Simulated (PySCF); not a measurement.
Gas-phase reaction: 3 AlBr + 2 Cl2 = AlBr3 + 2 AlCl2

Energies from PySCF, thermal terms from the rigid-rotor harmonic-oscillator model, ideal gas at 1 bar. Table values come from the NASA 1993 polynomials. After a fit of one offset per element over all species, the range-separated, M06-2X, PBE0/def2-QZVP and CCSD(T)/def2-TZVPP enthalpies, where run, lie to one side of the table for AlBr (-34 kJ/mol), AlBr3 (-15 kJ/mol), AlCl2 (+44 kJ/mol): a fault of the table's entry, another state or a shared error of the levels is possible; this was not checked at source. † marks an energy on the PBE0/def2-TZVP geometry and frequencies. MP2 freezes the core. Open shells (unrestricted): AlCl2 (multiplicity 2); the rest are closed-shell singlets. Br: all electrons, no relativistic terms. For this reaction the table lies outside the span of B3LYP, CCSD(T), M06-2X, MP2, PBE0, r2SCAN, ωB97M-V, ωB97X-V in their largest bases here; which side is off was not settled. MP2 isn't extrapolated to the basis-set limit. The table's entry may be an old estimate for AlBr, AlBr3, AlCl2 (not checked at source).

MP2/def2-TZVPP† gives ΔH°(298 K) = -958.1 kJ.

Problem. What does ωB97X-V/def2-TZVP† give, and where does the table lie?

Solution. ωB97X-V/def2-TZVP†: -899.6 kJ. Table: -1018.8 kJ.
